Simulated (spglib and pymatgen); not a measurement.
# Ce2(SbPd3)3 structure problem

```yaml
crystal:
  lattice:
    - [6.97197, -4.04880, 0.00000]
    - [6.97197, 4.04880, 0.00000]
    - [0.00000, 0.00000, 9.41289]
  atoms:
    - { symbol: Ce, position: [0.98124, 0.32708, 0.75000] }
    - { symbol: Ce, position: [0.01876, 0.67292, 0.25000] }
    - { symbol: Ce, position: [0.32708, 0.98124, 0.25000] }
    - { symbol: Ce, position: [0.67292, 0.01876, 0.75000] }
    - { symbol: Sb, position: [0.00000, 0.00000, 0.50000] }
    - { symbol: Sb, position: [0.00000, 0.00000, 0.00000] }
    - { symbol: Sb, position: [0.67741, 0.67741, 0.00000] }
    - { symbol: Sb, position: [0.32259, 0.32259, 0.00000] }
    - { symbol: Sb, position: [0.32259, 0.32259, 0.50000] }
    - { symbol: Sb, position: [0.67741, 0.67741, 0.50000] }
    - { symbol: Pd, position: [0.66949, 0.33051, 0.96291] }
    - { symbol: Pd, position: [0.33051, 0.66949, 0.03709] }
    - { symbol: Pd, position: [0.33051, 0.66949, 0.46291] }
    - { symbol: Pd, position: [0.66949, 0.33051, 0.53709] }
    - { symbol: Pd, position: [0.36346, 0.44024, 0.75000] }
    - { symbol: Pd, position: [0.63654, 0.55976, 0.25000] }
    - { symbol: Pd, position: [0.44024, 0.36346, 0.25000] }
    - { symbol: Pd, position: [0.55976, 0.63654, 0.75000] }
    - { symbol: Pd, position: [0.65539, 0.00021, 0.08966] }
    - { symbol: Pd, position: [0.34461, 0.99979, 0.91034] }
    - { symbol: Pd, position: [0.34461, 0.99979, 0.58966] }
    - { symbol: Pd, position: [0.65539, 0.00021, 0.41034] }
    - { symbol: Pd, position: [0.00021, 0.65539, 0.91034] }
    - { symbol: Pd, position: [0.99979, 0.34461, 0.08966] }
    - { symbol: Pd, position: [0.99979, 0.34461, 0.41034] }
    - { symbol: Pd, position: [0.00021, 0.65539, 0.58966] }
    - { symbol: Pd, position: [0.14757, 0.85243, 0.75000] }
    - { symbol: Pd, position: [0.85243, 0.14757, 0.25000] }
```

Problem. Find the space group, the conventional cell and the occupied Wyckoff positions.

Solution. Orthorhombic, point group mmm, Pearson symbol oS56; the primitive cell holds 28 atoms. Sites, in one of the equivalent choices of origin:

Space group Cmcm (No. 63); a = 13.944 Å, b = 8.098 Å, c = 9.413 Å, α = β = γ = 90.00°

```
atom  site  symmetry       x       y       z
----  ----  --------  ------  ------  ------
Ce      8g       ..m  0.3458  0.3271  0.2500
Sb      4a     2/m..  0.0000  0.0000  0.0000
Sb      8e       2..  0.3226  0.0000  0.0000
Pd      8f       m..  0.0000  0.6695  0.0371
Pd      8g       ..m  0.0981  0.4616  0.2500
Pd     16h         1  0.1722  0.1724  0.0897
Pd      4c       m2m  0.0000  0.1476  0.2500
```

Coordinates from mp-18287 of the Materials Project (computed, not measured). (spglib and pymatgen; tolerance 0.01 Å.)
